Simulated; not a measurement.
**1T-PbTe2 monolayer in a perpendicular field**

Aim: how the 1T-PbTe2 monolayer screens a field along its normal, and what the field does to its bands. A positive field points along +c.

Program: an electronic-structure code. Level of theory: plane-wave DFT, PBE-D3(BJ), built-in PAW. Results are calculated unless marked as measured.

Most raw output is cut from this account.

### Step 1. Starting point

The cell holds 3 atoms: 2 Te and 1 Pb. Its edges and angles: a = 3.875 Å, b = 3.875 Å, c = 37.173 Å, α = 90.0°, β = 90.0°, γ = 120.0°. Vacuum lies along c.

### Step 2. Relaxing the slab

The starting cell is a guess, so the in-plane lattice and the atoms are relaxed first, with the slab cut off from its images along the normal.

Input file input.yaml:

```yaml
crystal:
  lattice:
    - [3.875042, 0.0, 0.0]
    - [-1.937521, 3.3558848127, 0.0]
    - [0.0, 0.0, 37.1727701923]
  atoms:
    - { symbol: Te, position: [0.6666666667, 0.3333333333, 0.4586690718] }
    - { symbol: Pb, position: [0.0, 0.0, 0.5] }
    - { symbol: Te, position: [0.3333333333, 0.6666666667, 0.5413309282] }
  periodic: [true, true, false]
kpoints:
  mp_grid: { grid: [12, 12, 1] }
hamiltonian:
  xc: pbe
  dispersion: d3bj
scf:
  occupations: { method: fermi_dirac, width: 0.05 }
  convergence: { dr2_threshold: 1.0e-09 }
relax:
  f_tol: 0.004
  max_steps: 90
  cell: {}
output:
  write_potential: true
  write_density: true
  volumetric_format: npy
```

Started as:

```
$ dft run input.yaml --threads 2 --pin off --max-ram 3072MiB --backend cpu --events-out ev --progress --plain --runs-dir out
```

It took 3.1 min on 2 threads of Intel Xeon at 2.70GHz, shared host; peak memory 0.8 GiB; 6 min of CPU time.

Relaxation path:

| step | energy less that of the first step (eV) | largest force component (eV/Å) | volume (Å³) |
| --- | --- | --- | --- |
| 1 | 0.0000 | 5.1112 | 483.40 |
| 2 | -1.5910 | 2.2548 | 491.32 |
| 3 | -2.1655 | 0.7956 | 515.70 |
| 4 | -2.2836 | 0.2538 | 534.11 |
| 5 | -2.2999 | 0.0080 | 540.21 |
| 6 | -2.3009 | 0.0182 | 537.53 |
| 7 | -2.3018 | 0.0249 | 535.47 |
| 8 | -2.3129 | 0.0646 | 522.10 |
| 9 | -2.3325 | 0.0364 | 499.33 |
| 10 | -2.3322 | 0.1024 | 476.07 |
| 11 | -2.3376 | 0.0081 | 488.41 |
| 12 | -2.3379 | 0.0058 | 483.67 |
| 13 | -2.3380 | 0.0004 | 485.07 |
| 14* | -2.3380 | 0.0004 | 485.07 |

Relaxation steps marked * repeat the geometry before them on a plane-wave basis chosen anew for their cell, so energy and pressure can jump there. Relaxation step 10 was tried and not accepted.

The run keeps the 12 symmetry operations that it works with, so distortions that break them were not tested.

| cell as run | before | after | change |
| --- | --- | --- | --- |
| a (Å) | 3.875 | 3.882 | +0.2 % |
| b (Å) | 3.875 | 3.882 | +0.2 % |

The atoms that moved most (Å, along periodic axes as changes of fractional coordinates times the final cell, across vacuum about the mean position):

| atom | dx | dy | dz | length |
| --- | --- | --- | --- | --- |
| Te1 | 0.000 | 0.000 | -0.650 | 0.650 |
| Te3 | 0.000 | 0.000 | 0.650 | 0.650 |

Final coordinates:

```cif
data_structure
_symmetry_space_group_name_H-M 'P 1'
_symmetry_Int_Tables_number 1
_cell_length_a 3.8817
_cell_length_b 3.8817
_cell_length_c 37.1728
_cell_angle_alpha 90.000
_cell_angle_beta 90.000
_cell_angle_gamma 120.000
_cell_volume 485.07
loop_
_atom_site_label
_atom_site_type_symbol
_atom_site_fract_x
_atom_site_fract_y
_atom_site_fract_z
_atom_site_occupancy
Te1 Te 0.66667 0.33333 0.44118 1
Pb2 Pb 0.00000 0.00000 0.50000 1
Te3 Te 0.33333 0.66667 0.55882 1
```

Numbers from this step:

| Item | Value |
| --- | --- |
| energy at zero smearing | -25866.8606 eV |

The lattice constant a goes from 3.875 to 3.882 Å.

### Step 3. Atoms held, field 0

A sawtooth potential applies the field, turning back in the middle of the vacuum. With the dipole correction the typed value is the field outside the slab. The induced dipole is small, so the SCF threshold is tight.

The cell differs from the one that the last finished run ended in (c 37.173 → 22.373 Å).

Input file input.yaml:

```yaml
crystal:
  lattice:
    - [3.8817056124, 0.0, 0.0]
    - [-1.9408528062, 3.3616556703, 0.0]
    - [0.0, 0.0, 22.3729875916]
  atoms:
    - { symbol: Te, position: [0.6666666667, 0.3333333333, 0.4022708171] }
    - { symbol: Pb, position: [0.0, 0.0, 0.5] }
    - { symbol: Te, position: [0.3333333333, 0.6666666667, 0.5977291829] }
kpoints:
  mp_grid: { grid: [12, 12, 1] }
  band_path:
    path: [[0, 0, 0], [0.5, 0, 0], [0.33333333, 0.33333333, 0], [0, 0, 0]]
    npoints: 16
hamiltonian:
  xc: pbe
  dispersion: d3bj
scf:
  occupations: { method: fermi_dirac, width: 0.02585 }
  convergence: { dr2_threshold: 1.0e-10 }
efield:
  axis: 3
  dipole_correction: true
  ramp_position: 0.97
  ramp_width: 0.06
  amplitude: 0
output:
  dos: { projected: true, e_range: [-6, 5] }
  write_potential: true
  write_density: true
  volumetric_format: npy
  elf: true
```

Wall time 22 s (2 threads); peak memory 0.61 GiB.

Numbers from this step:

```
energy at zero smearing   : -25866.8639 eV
work function, upper face : 5.104 eV
dipole along the normal   : 6.87e-6 e·Å
```

Running mean over a fixed 2.5 Å (it still follows the layers) of the planar mean; the ramp of the sawtooth is left out. Electron's electrostatic potential energy less the Fermi level against z:

| z (Å) | electron's electrostatic potential energy less the Fermi level (eV) |
| --- | --- |
| 3 | 5.10 |
| 4 | 5.10 |
| 5 | 5.10 |
| 6 | 5.04 |
| 7 | 4.13 |
| 8 | 2.11 |
| 9 | -0.242 |
| 10 | -2.95 |
| 11 | -4.89 |
| 12 | -4.30 |
| 13 | -1.14 |
| 14 | 1.16 |
| 15 | 3.20 |
| 16 | 4.93 |
| 17 | 5.09 |
| 18 | 5.10 |
| 19 | 5.10 |

The density of states has structure finer than the step of the table below, so its rows give means over 0.2 eV, whole bins alone (the curve runs from -6 to 1.99 eV). Peaks (eV: height): -2.75: 8.17, -2.33: 3.78, -2.06: 2.68, -1.84: 3.87, -1.67: 5.16, -0.38: 4.34, -0.24: 5.13.

The density of states by energy, zero at the Fermi level; means over each step:

energy (eV), density of states (states/eV a cell) and a bar:
```
     -4.4       0.00 
     -4.2       0.35 ##
     -4.0       1.16 #######
     -3.8       1.28 ########
     -3.6       1.65 ##########
     -3.4       1.03 #######
     -3.2       0.76 #####
     -3.0       1.57 ##########
     -2.8       4.75 ##############################
     -2.6       2.55 ################
     -2.4       3.33 #####################
     -2.2       1.96 ############
     -2.0       1.84 ############
     -1.8       2.96 ###################
     -1.6       4.20 ##########################
     -1.4       2.49 ################
     -1.2       2.31 ###############
     -1.0       2.28 ##############
     -0.8       2.00 #############
     -0.6       2.27 ##############
     -0.4       3.70 #######################
     -0.2       3.87 ########################
      0.0       2.92 ##################
      0.2       2.24 ##############
      0.4       2.29 ##############
      0.6       1.89 ############
      0.8       1.76 ###########
      1.0       0.27 ##
      1.2       0.00
```

Projected DOS per atom over height of the atomic layer and energy from the Fermi level. Layers: Te Pb Te from below.

Ten even steps from '_' (0.00 states/eV) to '@' (1.63 states/eV), each cell a mean:
```
______
______
______
==..==
**..**
##..##
@@::@@
++..++
**..**
%%::%%
##::##
++::++
##==##
**++**
......
--::--
::::::
______
______
______
______
______
```
Columns: height of the atomic layer (Å) from 9 to 13.4; rows upwards: energy from the Fermi level (eV) from -5.96 to 1.96.

The electronic bands at the labelled points (eV, zero at the Fermi level):

| point | band 20 | band 21 | band 22 | band 23 | band 24 | band 25 | band 26 | band 27 |
| --- | --- | --- | --- | --- | --- | --- | --- | --- |
| Γ | 0.23 | 0.67 | 0.67 | 0.97 | 0.97 | 3.80 | 4.43 | 4.43 |
| halfway | -2.23 | -1.44 | -0.31 | 0.22 | 0.45 | 2.69 | 4.40 | 4.45 |
| M | -2.80 | -2.10 | -0.99 | -0.48 | 0.00 | 2.23 | 3.27 | 4.04 |
| halfway | -2.73 | -2.45 | -1.63 | -1.08 | -0.23 | 2.42 | 3.07 | 4.05 |
| K | -3.19 | -3.19 | -1.44 | -1.44 | -0.81 | 2.65 | 2.65 | 4.00 |
| halfway | -2.37 | -1.82 | -0.97 | -0.40 | 0.59 | 3.04 | 3.31 | 4.85 |
| Γ | 0.23 | 0.67 | 0.67 | 0.97 | 0.97 | 3.80 | 4.43 | 4.43 |

ELF in the ca plane at fractional y = 0.000, with atoms of Pb within 0.2 Å of it. It is the smooth field of the valence electrons, not physical close to the nuclei.

Ten even steps from '0' (0.00) to '9' (0.70), each cell a mean:
```
00000000000000000111124510154211110000000000
00000000000000012344333554554334432100000000
00000000000000135788753445543567875310000000
00000000000001358998875333335788998631000000
00000000000001479998886311136888899741000000
00000000000001369998886322236888999741000000
00000000000000247898864344434688997521000000
00000000000000013566543455543356653210000000
00000000000000001122224531354222211000000000
00000000000000000011124410044211100000000000
```
Columns run along c (16.0 Å, from fractional 0.09 to 0.81 of the cell), rows up along a (3.9 Å). Atoms in or near the plane, at fractional coordinates: Pb at (0.50, 0.00).

Electrostatic potential energy in the ca plane at fractional y = 0.000, with atoms of Pb within 0.2 Å of it. With pseudopotentials it is smooth inside the atoms' cores, unlike the true potential.

Values in eV, 6 rows by 16 columns, each cell a mean:
```
  5   5   5   5   5   5   4   2 -22 -32  -8   3   4   5   5   5
  5   5   5   5   5   4   2   0  -5 -13  -1   0   3   4   5   5
  5   5   5   5   5   4  -2  -4   1   1   0  -6   1   4   5   5
  5   5   5   5   5   4  -1  -3   1   0   0  -4   2   4   5   5
  5   5   5   5   5   4   3   1 -10 -22  -2   2   4   5   5   5
  5   5   5   5   5   5   4   2 -24 -30 -10   3   4   5   5   5
```
Columns run along c (16.0 Å, from fractional 0.09 to 0.81 of the cell; values clipped at the 3rd and 97th percentile), rows up along a (3.9 Å). Atoms in or near the plane, at fractional coordinates: Pb at (0.50, 0.00).

Valence density in the ca plane at fractional y = 0.000, with atoms of Pb within 0.2 Å of it. It is the smooth field of the valence electrons, not physical close to the nuclei.

Ten steps, logarithmic in the rise over the least value, from '0' (0.00 × 1e0 e/Å³) to '9' (9.08 × 1e0 e/Å³), each cell a mean:
```
00000000000000000001113689863211000000000000
00000000000000000111112467643211110000000000
00000000000000001122222234332222211000000000
00000000000000001223322112112223221000000000
00000000000000001233322111112233321000000000
00000000000000001233322111112233321000000000
00000000000000001122222222222222221000000000
00000000000000000111222355532221110000000000
00000000000000000011113578753211100000000000
00000000000000000001113699974211000000000000
```
Columns run along c (16.0 Å, from fractional 0.09 to 0.81 of the cell), rows up along a (3.9 Å). Atoms in or near the plane, at fractional coordinates: Pb at (0.50, 0.00).

The work function of the upper face is 5.10 eV.

### Step 4. Single point, field 0.1 V/Å

input.yaml: that of step 3 with these lines changed.

```diff
@@ -25,5 +25,4 @@
   ramp_width: 0.06
-  amplitude: 0
+  amplitude: 0.1
 output:
-  dos: { projected: true, e_range: [-6, 5] }
   write_potential: true
@@ -31,2 +30 @@
   volumetric_format: npy
-  elf: true
```

Run time: 23 s. Hardware: 2 threads; peak memory 0.57 GiB; 45 s of CPU time.

The dipole is 0.0510 e·Å.

### Step 5. Single point, field -0.1 V/Å

input.yaml: that of step 4 with these lines changed.

```diff
@@ -25,3 +25,3 @@
   ramp_width: 0.06
-  amplitude: 0.1
+  amplitude: -0.1
 output:
```

Wall time 25 s (2 threads); peak memory 0.56 GiB.

The dipole is -0.0510 e·Å.

### Step 6. Response, atoms held

This step: plane-wave DFT, PBE-D3(BJ), built-in PAW; response to a field along the normal, atoms held.

The dipoles give the slope, and the difference of two potentials shows where the field is screened.

This step gave:

```
equivalent conductor thickness p/(ε₀AE) : 7.070 Å
distance between the outer atoms        : 4.373 Å
```

Dipole of the cell against applied field:

| applied field (V/Å) | dipole of the cell (e·Å) |
| --- | --- |
| -0.1000 | -0.0510 |
| 0.0000 | 6.9e-6 |
| 0.1000 | 0.0510 |

Local field over the applied field, running mean. From the potentials at -0.1 and 0.1 V/Å; running mean over 2.5 Å. Table of local field over applied field by z:

| z (Å) | local field over applied field |
| --- | --- |
| 4.5 | 0.997 |
| 5.0 | 0.993 |
| 5.5 | 0.979 |
| 6.0 | 0.945 |
| 6.5 | 0.869 |
| 7.0 | 0.734 |
| 7.5 | 0.561 |
| 8.0 | 0.382 |
| 8.5 | 0.217 |
| 9.0 | 0.0887 |
| 9.5 | 0.0239 |
| 10.0 | 0.00818 |
| 10.5 | 0.00535 |
| 11.0 | 8.7e-4 |
| 11.5 | 0.00182 |
| 12.0 | 0.00617 |
| 12.5 | 0.00983 |
| 13.0 | 0.0339 |
| 13.5 | 0.116 |
| 14.0 | 0.257 |
| 14.5 | 0.427 |
| 15.0 | 0.606 |
| 15.5 | 0.774 |
| 16.0 | 0.893 |
| 16.5 | 0.957 |
| 17.0 | 0.984 |
| 17.5 | 0.994 |
| 18.0 | 0.998 |

Electrons, planar mean, per unit field. The induced electron density by z:

| z (Å) | induced electron density (e/Å³ per V/Å) |
| --- | --- |
| 4.5 | 1.1e-5 |
| 5.0 | 3.3e-5 |
| 5.5 | 9.7e-5 |
| 6.0 | 2.7e-4 |
| 6.5 | 7.0e-4 |
| 7.0 | 0.00163 |
| 7.5 | 0.00307 |
| 8.0 | 0.00336 |
| 8.5 | 0.00122 |
| 9.0 | 3.4e-4 |
| 9.5 | 5.1e-4 |
| 10.0 | 1.1e-4 |
| 10.5 | -5.4e-4 |
| 11.0 | -2.3e-4 |
| 11.5 | 3.6e-4 |
| 12.0 | 4.8e-4 |
| 12.5 | -3.8e-4 |
| 13.0 | -3.5e-4 |
| 13.5 | -4.9e-4 |
| 14.0 | -0.00176 |
| 14.5 | -0.00357 |
| 15.0 | -0.00271 |
| 15.5 | -0.00133 |
| 16.0 | -5.5e-4 |
| 16.5 | -2.1e-4 |
| 17.0 | -7.4e-5 |
| 17.5 | -2.5e-5 |
| 18.0 | -8.0e-6 |

By hand: between -0.1 and 0.1 V/Å the dipole changes by 0.1020 e·Å, a slope of 0.5098 e·Å²/V. A perfect conductor of thickness t has p = ε₀AEt, so t = 180.95 × 0.5098 / 13.049 = 7.07 Å (e/ε₀ = 180.95 V·Å, A in Å²).

The induced dipole is that of a conductor 7.07 Å thick.

### Step 7. Outcome

- gap without field: none
- work function, upper face: 5.10 eV
- equivalent conductor thickness, atoms held: 7.07 Å

What this shows: The induced dipole equals that of a perfect conductor 7.07 Å thick, while the outer atoms lie 4.37 Å apart. There is no gap over 0.03 eV, with or without the field. Spin-orbit coupling is left out, which matters for the bands of elements this heavy.

[Logs are printed without paths, hosts, clocks, repeated set-up lines and the standing remarks that a program may print on its own settings, such as how far it seeks lower states.]

[Hosts, paths, dates, database ids (printed as entryN), source tags and the programs' standing remarks are cut or masked in the printed files.]

[Maps of the electrostatic potential energy from the program leave out the sawtooth potential of an applied field or a dipole correction, so their vacuum need not be flat; planar profiles and work functions include it.]

[The density of states shown here was stored with 400 of the rows of the run's finer table, so its peaks can read low, often by over a quarter, or be missed, and its means over a window can be off by a tenth or more.]
